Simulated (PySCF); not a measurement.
Gas-phase reaction: GeBr2 + Ge2H6 ⇌ 3 GeH2 + Br2

Method: PySCF energies plus ideal-gas RRHO corrections (1 bar). † marks an energy on the PBE0/def2-TZVP geometry and frequencies; other levels use their own. MP2 freezes the core. 6-31G* has spherical d functions here. All species are closed-shell singlets. B3LYP is the form with VWN-RPA correlation. Br, Ge: all electrons, no relativistic terms. GeH2: computed as isolated molecules; such fragments, hydroxides, amides, oligomers or adducts are transient or little studied in the gas. MP2 isn't extrapolated to the basis-set limit.

```json
[
 {"level": "B3LYP/def2-TZVP†", "ΔH°(298 K), kJ": "…"},
 {"level": "BLYP/def2-TZVP†", "ΔH°(298 K), kJ": "642"},
 {"level": "HF/6-31G*", "ΔH°(298 K), kJ": "660"},
 {"level": "MP2/def2-SVP†", "ΔH°(298 K), kJ": "…"},
 {"level": "PBE/def2-SVP", "ΔH°(298 K), kJ": "…"},
 {"level": "PBE/def2-TZVP†", "ΔH°(298 K), kJ": "712"}
]
```

### Question
Fill in the missing entries.

### Answer

- B3LYP/def2-TZVP†, ΔH°(298 K), kJ: 671
- MP2/def2-SVP†, ΔH°(298 K), kJ: 753
- PBE/def2-SVP, ΔH°(298 K), kJ: 721
